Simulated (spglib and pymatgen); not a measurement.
```cif
data_Br6Tc2
_chemical_formula_sum 'Tc2 Br6'
_space_group_name_H-M_alt 'P63/mcm'
_space_group_IT_number 193
_space_group_name_Hall '-P 6c 2'
_cell_length_a 6.66027
_cell_length_b 6.66027
_cell_length_c 6.29372
_cell_angle_alpha 90.000
_cell_angle_beta 90.000
_cell_angle_gamma 120.000
loop_
_atom_site_label
_atom_site_type_symbol
_atom_site_symmetry_multiplicity
_atom_site_Wyckoff_symbol
_atom_site_fract_x
_atom_site_fract_y
_atom_site_fract_z
_atom_site_occupancy
Tc1 Tc 2 b 0.00000 0.00000 0.00000 1
Br1 Br 6 g 0.29978 0.29978 0.25000 1
```

### Question
Decompose the zone-centre vibrations into irreducible representations and say which are IR or Raman active.

### Answer
Point group 6/mmm, 8 atoms in the primitive cell, 24 modes. Γ = A1g + A2g + B2g + E1g + 2E2g + 2A2u + 2B1u + B2u + 3E1u + 2E2u. Acoustic: A2u + E1u. IR active: A2u + 2E1u. Raman active: A1g + E1g + 2E2g. Silent: A2g + B2g + 2B1u + B2u + 2E2u. (Labels as in phonopy's character tables, standard setting.)

Structure: Materials Project mp-1205299, relaxed with DFT. By spglib and pymatgen, symprec 0.01 Å.
